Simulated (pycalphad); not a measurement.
## Effect of Li content in Al-Mg-Li

Source of the numbers: pycalphad with the COST 507 light-alloy database (1999); pressure 1 atm. These are 1990s assessments: newer ones move some temperatures and phases. Amounts are mole fractions of atoms.

| alloy | liquidus (°C) | first solid | solidus (°C) | phases at 267 °C |
|---|---|---|---|---|
| Al-2.09Mg-0.15Li (at.%) | 651 | FCC_A1 | 630 | FCC_A1 1.00 |
| Al-2.09Mg-0.3Li (at.%) | 651 | FCC_A1 | 630 | FCC_A1 1.00 |
| Al-2.09Mg-0.6Li (at.%) | 651 | FCC_A1 | 630 | FCC_A1 1.00 |
| Al-2.09Mg-0.9Li (at.%) | 651 | FCC_A1 | 630 | FCC_A1 1.00 |
| Al-2.09Mg-1.2Li (at.%) | 651 | FCC_A1 | 629 | FCC_A1 1.00 |

FCC_A1 is fcc.
